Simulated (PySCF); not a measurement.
Gas-phase reaction: SnF2 + 2 HF ⇌ SnF4 + H2

Energies from PySCF, thermal terms from the rigid-rotor harmonic-oscillator model, ideal gas at 1 bar. † marks an energy on the PBE0/def2-TZVP geometry and frequencies; other levels use their own. MP2 and CCSD(T) freeze the core. All species are closed-shell singlets. Sn: scalar-relativistic def2 core potential, no spin-orbit coupling. MP2 isn't extrapolated to the basis-set limit; its ΔH°(298 K) is -39.2 kJ in def2-SVP and 2.5 kJ in def2-TZVPP. CCSD(T) isn't extrapolated to the basis-set limit; its ΔH°(298 K) is -16.3 kJ in def2-SVP and -4.5 kJ in def2-TZVPP. The harmonic model lacks anharmonicity and excited electronic states, which grow with temperature; levels with a mode under 35 cm⁻¹ are left out.

ΔH° and ΔS° at 298 K: CCSD(T)/def2-TZVPP† -4 kJ, -174 J/K; MP2/def2-TZVPP† 2 kJ, -174 J/K; PBE/def2-SVP -13 kJ, -170 J/K; PBE/def2-TZVP† 1 kJ, -174 J/K; PBE0/def2-TZVP -3 kJ, -174 J/K.

Question: With the heat capacities included, give log10 K (1 bar) at 600, 800, 1600, 2000, 2500 K from CCSD(T)/def2-TZVPP†, MP2/def2-TZVPP†, PBE/def2-SVP, PBE/def2-TZVP†, PBE0/def2-TZVP.

Answer: 
```
T (K)  CCSD(T)/def2-TZVPP†  MP2/def2-TZVPP†  PBE/def2-SVP  PBE/def2-TZVP†  PBE0/def2-TZVP
-----  -------------------  ---------------  ------------  --------------  --------------
600                   -8.6             -9.2          -7.6            -9.1            -8.8
800                   -8.6             -9.0          -7.8            -8.9            -8.7
1600                  -8.3             -8.5          -7.8            -8.5            -8.4
2000                  -8.2             -8.3          -7.7            -8.3            -8.2
2500                  -8.0             -8.2          -7.6            -8.1            -8.1
```
